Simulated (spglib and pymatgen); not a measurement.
**Gd₃Se₄O₁₂F: a form to analyse**

Space group P6₃mc (No. 186); a = b = 10.4572 Å, c = 6.9077 Å, α = β = 90.00°, γ = 120.00°

| atom | site | symmetry | x | y | z |
|---|---|---|---|---|---|
| Gd | 6c | .m. | 0.0752 | 0.5376 | 0.4162 |
| Se | 6c | .m. | 0.3100 | 0.1550 | 0.1477 |
| Se | 2b | 3m. | 0.6667 | 0.3333 | 0.4816 |
| O | 12d | 1 | 0.4155 | 0.0820 | 0.2195 |
| O | 6c | .m. | 0.1641 | 0.5821 | 0.0935 |
| O | 6c | .m. | 0.1826 | 0.3651 | 0.4116 |
| F | 2b | 3m. | 0.3333 | 0.6667 | 0.4638 |

### Question
Which lines does a powder of this crystal give with Cu Kα radiation (λ = 1.54184 Å)?

### Answer
Simulated powder pattern, Cu Kα, λ = 1.54184 Å (kinematic, ideal powder, no thermal factors, no anomalous dispersion; the 30 strongest lines at most, above 1 %, up to 2θ = 90°):

| 2θ (°) | I/Imax (%) | hkl |
|---|---|---|
| 9.77 | 100 | (1 0 -1 0) |
| 16.14 | 19 | (1 0 -1 1) |
| 19.61 | 23 | (2 0 -2 0) |
| 23.49 | 62 | (2 0 -2 1) |
| 26.03 | 12 | (2 1 -3 0) |
| 27.64 | 27 | (1 0 -1 2) |
| 29.12 | 56 | (2 1 -3 1) |
| 29.59 | 8.1 | (3 0 -3 0) |
| 32.37 | 37 | (3 0 -3 1) |
| 32.61 | 55 | (2 0 -2 2) |
| 34.30 | 39 | (2 2 -4 0) |
| 36.97 | 11 | (2 1 -3 2) |
| 40.42 | 8.5 | (1 0 -1 3) |
| 42.00 | 9.3 | (4 0 -4 1) |
| 45.60 | 29 | (3 2 -5 1) |
| 47.60 | 25 | (2 1 -3 3) |
| 47.88 | 10 | (4 1 -5 1) |
| 49.81 | 12 | (3 0 -3 3) |
| 51.32 | 23 | (3 2 -5 2) |
| 52.21 | 18 | (5 0 -5 1) |
| 53.03 | 7.4 | (0004) |
| 55.30 | 7.9 | (4 2 -6 1) |
| 59.40 | 12 | (3 3 -6 2) |
| 59.97 | 12 | (3 2 -5 3) |
| 64.69 | 8.6 | (2 2 -4 4) |
| 65.58 | 10 | (5 0 -5 3) |
| 65.80 | 7.8 | (5 2 -7 1) |
| 77.21 | 8.7 | (6 2 -8 1) |
| 79.04 | 11 | (5 3 -8 2)+(7 0 -7 2) |
| 84.15 | 8.4 | (3 2 -5 5) |

Coordinates from mp-559447 of the Materials Project (computed, not measured). Worked out with spglib and pymatgen to 0.01 Å.
